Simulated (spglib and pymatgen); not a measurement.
Space group Pnma (No. 62); a = 6.903 Å, b = 13.410 Å, c = 7.025 Å, α = β = γ = 90.00°

```json
[
 {"atom": "Hf", "site": "8d", "symmetry": "1", "x": "0.1520", "y": "0.6245", "z": "0.1704"},
 {"atom": "Hf", "site": "8d", "symmetry": "1", "x": "0.0132", "y": "0.0954", "z": "0.3227"},
 {"atom": "Nb", "site": "4c", "symmetry": ".m.", "x": "0.1749", "y": "0.2500", "z": "0.9975"},
 {"atom": "Ge", "site": "8d", "symmetry": "1", "x": "0.1909", "y": "0.0393", "z": "0.9673"},
 {"atom": "Ge", "site": "4c", "symmetry": ".m.", "x": "0.3141", "y": "0.2500", "z": "0.3527"},
 {"atom": "Ge", "site": "4c", "symmetry": ".m.", "x": "0.0470", "y": "0.2500", "z": "0.6090"}
]
```

Q: Decompose the zone-centre vibrations into irreducible representations and say which are IR or Raman active.

A: Point group mmm, 36 atoms in the primitive cell, 108 modes. Γ = 15Ag + 12B1g + 15B2g + 12B3g + 12Au + 15B1u + 12B2u + 15B3u. Acoustic: B1u + B2u + B3u. IR active: 14B1u + 11B2u + 14B3u. Raman active: 15Ag + 12B1g + 15B2g + 12B3g. Silent: 12Au. (Labels as in phonopy's character tables, standard setting.)

Coordinates from mp-571038 of the Materials Project (computed, not measured). By spglib and pymatgen, symprec 0.01 Å.
